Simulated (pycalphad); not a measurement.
An equivalent pycalphad script:

```python
from pycalphad import Database, equilibrium, calculate, variables as v
import numpy as np
db = Database('COST507.tdb')
comps = ['SN', 'ZN', 'VA']
phases = ['BCT_A5', 'HCP_ZN', 'LIQUID']
eq = equilibrium(db, comps, phases, {v.X('ZN'): 0.358, v.T: np.arange(900, 299, -10), v.P: 101325, v.N: 1}, output=['HM', 'SM'])
```

CALPHAD calculation (pycalphad, COST 507 light-alloy database (1999)), 1 atm. The database dates from 1999; later assessments differ in places, in temperatures and in the compounds included. Phase fractions are per mole of atoms.

Results at three of the temperatures:

```
T = 830.00 K, P = 101325 Pa, N = 1 mol of atoms
G = -55398 J/mol, H = 24781 J/mol, S = 96.60 J/(mol K)  (SER reference)
chemical potentials (J/mol): Sn -58758, Zn -49374
phase             fraction      x(Sn)      x(Zn)
LIQUID              1.0000     0.6420     0.3580
```

```
T = 650.00 K, P = 101325 Pa, N = 1 mol of atoms
G = -38590 J/mol, H = 19837 J/mol, S = 89.89 J/(mol K)  (SER reference)
chemical potentials (J/mol): Sn -41640, Zn -33122
phase             fraction      x(Sn)      x(Zn)
LIQUID              1.0000     0.6420     0.3580
```

```
T = 490.00 K, P = 101325 Pa, N = 1 mol of atoms
G = -25076 J/mol, H = 12034 J/mol, S = 75.73 J/(mol K)  (SER reference)
chemical potentials (J/mol): Sn -26937, Zn -21737
phase             fraction      x(Sn)      x(Zn)
LIQUID              0.7700     0.8336     0.1664
HCP_ZN              0.2300   0.000618     0.9994
```

Changes of the phase set, refined by bisection:

| T (K) | phases above | phases below |
|---|---|---|
| 568.8 | LIQUID | HCP_ZN + LIQUID |
| 471.7 | HCP_ZN + LIQUID | BCT_A5 + HCP_ZN |

HCP_ZN is hcp (Zn); BCT_A5 is bct (Sn).
